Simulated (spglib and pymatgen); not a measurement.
# TiPt: a form to analyse

```cif
data_Pt2Ti2
_chemical_formula_sum 'Ti2 Pt2'
_space_group_name_H-M_alt 'Pmma'
_space_group_IT_number 51
_space_group_name_Hall '-P 2a 2a'
_cell_length_a 4.60029
_cell_length_b 2.76817
_cell_length_c 4.85031
_cell_angle_alpha 90.000
_cell_angle_beta 90.000
_cell_angle_gamma 90.000
loop_
_atom_site_label
_atom_site_type_symbol
_atom_site_symmetry_multiplicity
_atom_site_Wyckoff_symbol
_atom_site_fract_x
_atom_site_fract_y
_atom_site_fract_z
_atom_site_occupancy
Ti1 Ti 2 f 0.25000 0.50000 0.69878 1
Pt1 Pt 2 e 0.25000 0.00000 0.18781 1
```

### Question
Compute the powder pattern for neutron radiation (λ = 1.5401 Å).

### Answer
Simulated powder pattern, neutron, λ = 1.5401 Å (kinematic, ideal powder, no thermal factors, coherent scattering alone; the 30 strongest lines at most, above 1 %, up to 2θ = 90°):

| 2θ (°) | d (Å) | I/Imax (%) | hkl |
|---|---|---|---|
| 18.27 | 4.850 | 16 | (001) |
| 26.68 | 3.338 | 100 | (101) |
| 32.30 | 2.768 | 40 | (010) |
| 37.03 | 2.425 | 3.0 | (002) |
| 39.12 | 2.300 | 6.3 | (200) |
| 42.07 | 2.145 | 6.5 | (102) |
| 42.37 | 2.131 | 18 | (111) |
| 43.50 | 2.078 | 6.2 | (201) |
| 49.94 | 1.824 | 20 | (012) |
| 51.61 | 1.769 | 35 | (210) |
| 54.02 | 1.696 | 30 | (112) |
| 54.96 | 1.669 | 3.1 | (202) |
| 56.89 | 1.617 | 12 | (003) |
| 60.64 | 1.525 | 5.2 | (103) |
| 63.56 | 1.462 | 22 | (301) |
| 65.20 | 1.429 | 26 | (212) |
| 66.95 | 1.396 | 5.0 | (013) |
| 67.61 | 1.384 | 2.6 | (020) |
| 70.70 | 1.331 | 2.9 | (021) |
| 71.21 | 1.323 | 17 | (203) |
| 72.90 | 1.296 | 2.7 | (302) |
| 73.11 | 1.293 | 7.8 | (311) |
| 74.07 | 1.279 | 36 | (121) |
| 80.37 | 1.193 | 8.0 | (213) |
| 80.98 | 1.186 | 4.2 | (220) |
| 82.00 | 1.174 | 17 | (312) |
| 82.10 | 1.173 | 4.3 | (104) |
| 82.92 | 1.163 | 4.7 | (122) |
| 83.89 | 1.152 | 4.8 | (221) |
| 87.60 | 1.113 | 3.3 | (303) |

The structure is the DFT-relaxed one (GGA, GGA+U or r2SCAN) of Materials Project entry mp-998949. By spglib and pymatgen, symprec 0.01 Å.
